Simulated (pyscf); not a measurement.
Optimised with ωB97X-D3(BJ)/def2-SVP in PySCF.

Task: For the elementary gas-phase step `[NH2][Ga]([NH2])[SH]` + `[NH3]` → `[NH2][Ga]([NH2])[NH2]` + `[SH2]` (singlet surface; Ga–S, H–N broken, Ga–N, H–S formed), what barrier and reaction energy does ωB97M-D3(BJ)/def2-TZVP give, measured from the separated reactants?

Result: ΔE‡ = 0.66 eV, ΔE = +0.62 eV. Zero-point energy shifts the barrier by -0.03 eV. It is a four-centre exchange, with an imaginary mode of 564i cm⁻¹. On the reactant side the descent ends in an adduct with a Ga–N contact (not fully relaxed), 0.87 eV under the separated species and 1.51 eV under the saddle at ωB97X-D3(BJ)/def2-TZVP. On the product side the descent ends in a complex, 0.27 eV under the separated species and 0.19 eV under the saddle at ωB97X-D3(BJ)/def2-TZVP. What is counted as formed (Ga–N) is already present as a longer contact in the reactant adduct; forming that adduct is a step of its own. This is the saddle that the search found; another between the same sides may lie lower. Elements up to Kr have no core potential and no relativistic terms here.
